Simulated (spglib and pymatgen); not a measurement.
Space group P4/mmm (No. 123); a = 3.8562 Å, b = 3.8562 Å, c = 7.9299 Å, α = 90.00°, β = 90.00°, γ = 90.00°

```tsv
atom	site	symmetry	x	y	z
Ba	1b	4/mmm	0.0000	0.0000	0.5000
Nd	1a	4/mmm	0.0000	0.0000	0.0000
Co	2h	4mm	0.5000	0.5000	0.2473
O	1c	4/mmm	0.5000	0.5000	0.0000
O	1d	4/mmm	0.5000	0.5000	0.5000
O	4i	2mm.	0.0000	0.5000	0.2219
```

### Question
Generate every atomic position in the conventional cell.

### Answer
10 atoms, in fractional coordinates:

```
atom       x       y       z
----  ------  ------  ------
Ba    0.0000  0.0000  0.5000
Nd    0.0000  0.0000  0.0000
Co    0.5000  0.5000  0.2473
Co    0.5000  0.5000  0.7527
O     0.5000  0.5000  0.0000
O     0.5000  0.5000  0.5000
O     0.0000  0.5000  0.2219
O     0.0000  0.5000  0.7781
O     0.5000  0.0000  0.2219
O     0.5000  0.0000  0.7781
```

Structure: Materials Project mp-555635, relaxed with DFT. (spglib and pymatgen; tolerance 0.01 Å.)
